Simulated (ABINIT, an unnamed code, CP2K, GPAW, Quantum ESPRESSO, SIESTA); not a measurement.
**Code comparison for SrHI (P1, 6 atoms in the cell)**

Self-consistent single point, at a second geometry (lattice scaled by 0.98). First geometry:

```
SrHI
1.0
    4.28957     0.00000     0.00000
    0.00000     4.28957     0.00000
    0.00000     0.00000     9.09781
Sr H I
2 2 2
Direct
  0.99513   0.49668   0.14169
  0.49912   0.99991   0.85416
  0.50918   0.49842   0.00064
  0.99584   0.00235   0.00108
  0.99964   0.50069   0.68505
  0.50110   0.00195   0.31738
```

Shared settings, as the unnamed code writes them: kpoints.mp_grid.grid = 4 4 2; scf.occupations.method = fixed. Potentials and cutoffs stand in the table.

```csv
code,model,ΔF from the first geometry (meV/atom),pressure (GPa),largest force (eV/Å),gap on the mesh (eV),cutoff
unnamed code,"LDA (PW92), default PAW files made with PBE",-19.2,-1.08,0.271,3.118,default
ABINIT,"LDA (PW92), norm-conserving pseudopotentials (PseudoDojo nc-sr-04 LDA standard)",-19.4,-1.07,0.270,3.118,37 Ha
CP2K,"LDA (Pade form), GPW, DZVP-MOLOPT-SR-GTH basis, GTH-PADE potentials (GTH_POTENTIALS)",-22.7,-1.34,0.221,3.147,grid 500 Ry
GPAW,"LDA (Perdew-Wang 92), GPAW PAW datasets LDA (gpaw-data 1.0.1)",-17.3,-0.84,0.280,3.125,850 eV
SIESTA,"LDA PW92, numerical atomic orbitals DZP, PseudoDojo LDA standard norm-conserving potentials (rewritten from UPF to PSML)",-0.3,1.21,0.616,3.300,grid 350 Ry
Quantum ESPRESSO,"LDA (PW92), PseudoDojo standard norm-conserving (LDA) pseudopotentials",-19.4,-1.07,0.270,3.118,75 Ry
```

Size of the force on each atom (eV/Å): Sizes of forces hide their directions.

| code | Sr1 | Sr2 | H3 | H4 | I5 | I6 |
|---|---|---|---|---|---|---|
| unnamed code | 0.271 | 0.017 | 0.158 | 0.091 | 0.040 | 0.115 |
| ABINIT | 0.270 | 0.017 | 0.158 | 0.091 | 0.041 | 0.116 |
| CP2K | 0.221 | 0.031 | 0.140 | 0.082 | 0.041 | 0.065 |
| GPAW | 0.280 | 0.023 | 0.160 | 0.092 | 0.017 | 0.096 |
| SIESTA | 0.616 | 0.256 | 0.269 | 0.152 | 0.338 | 0.261 |
| Quantum ESPRESSO | 0.270 | 0.017 | 0.158 | 0.091 | 0.042 | 0.116 |

Gaps are read on the mesh.

On the unnamed code's run: spin-orbit coupling is off.

The spread over the programs that give each value: ΔF from the first geometry within 22.4 meV/atom; pressure within 2.55 GPa; largest force within 0.395 eV/Å; gap on the mesh within 0.182 eV.

CP2K and SIESTA use small atom-centred bases, whose incompleteness enters pressures, forces and empty levels differently from a plane-wave cutoff. The unnamed code's pressure is given at a fixed set of plane waves, as the other plane-wave codes print theirs; with its correction for the finite basis it is -1.04 GPa. In the pressure, SIESTA (by 2.29) lies more than 1 GPa from the median of the plane-wave programs. In the gap, SIESTA (by 0.182) lies more than 0.12 eV from the median of the plane-wave programs. In the force vectors, CP2K (by 0.080) and SIESTA (by 0.378) lie more than 0.08 eV/Å from the median of the plane-wave programs.

The starting cell comes from a database of computed structures (which also holds hypothetical and non-ambient phases and stackings), without a prior relaxation at this level. Its atoms were displaced at random from the sites of space group no. 129. For this run, on top of that: lattice scaled by 0.98.

Keys are those of the unnamed code.
